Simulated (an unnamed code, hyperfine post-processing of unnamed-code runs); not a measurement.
# A contact shift by hand: 7Li in Li2Co3P4O14

A spin-polarised calculation (DFT, r2SCAN, plane-wave PAW, default files (PAW set soft_2), collinear spin, scalar-relativistic; the unnamed code) with all Co moments parallel (S = 1.5 each) puts a spin density ρ↑ − ρ↓ of 0.001335 e/Å³, counted along the moments, at one Li nucleus (3 Co through links of 94 to 98° (2), 107° (1) and 143° (1)). Take g = 2, spin-only moments and Θ = 0 K (a pure Curie law); γ/2π of 7Li is 16.5483 MHz/T.

**Task.** Find the contact field, the hyperfine constant and the contact shift at 330 K and 380 K, supposing that the crystal is a paramagnet with these local moments at both.

1. A spin density ρ_s carries a moment density μB ρ_s, and the contact field is B_c = (2μ₀/3) μB ρ_s. For 1 e/Å³ that is 7.769 T, so B_c = 0.01037 T.

2. With H = A S·I summed over the ions, A = γB_c/(2πS) = 16.5483 × 0.01037 / 1.5 = 0.114 MHz.

3. In a field B0 the paramagnet reaches only a fraction of saturation, M/M_sat = g μB (S + 1) B0 / [3 k_B (T − Θ)]. At 330 K this is 3.3925e-03 per tesla, or 3.97 % at 11.7 T.

4. The shift is that fraction of B_c over B0, so B0 drops out: δ = 0.01037 × 3.3925e-03 × 10⁶ = 35 ppm at 330 K.

5. At 380 K it scales by (330 − Θ)/(380 − Θ) = 0.868, to 31 ppm.

6. The sign says that the spin at the nucleus is parallel to the Co moments, as where half-filled orbitals delocalise onto the site. Over this level and the 2 others of the session's ladder with the same moment and an open gap (any hybrids aside), the field runs from 0.0104 to 0.0155 T. Orbital and pseudocontact parts are not included.

Measured cost of this study's runs, whether or not they are used above (unnamed code, Li2Co3P4O14, 23 atoms), all on 4 threads of Arm Neoverse V2, shared host:

| run | level | k-mesh | cutoff | runs | wall time |
| --- | --- | --- | --- | --- | --- |
| relaxation of atoms and fields at the nuclei | r2SCAN, spin-polarised | 4×3×3 | 500 eV | 1 | 10 min |
| SCF and fields at the nuclei | r2SCAN, spin-polarised | 4×4×3 | 500 eV | 3 | 4 to 11 min each |
| SCF and fields at the nuclei | PBEsol+U, spin-polarised | 4×4×3 | 420 eV | 1 | 2.1 min |
| SCF and fields at the nuclei | LDA+U, spin-polarised | 4×4×3 | 420 eV | 1 | 100 s |
| SCF and fields at the nuclei (altered settings) | r2SCAN with dispersion, spin-polarised | 4×4×3 | 1380 eV | 1 | 12 min |

[Hosts, paths, dates, database ids (printed as entryN), source tags and the programs' standing remarks are cut or masked in the printed files.]
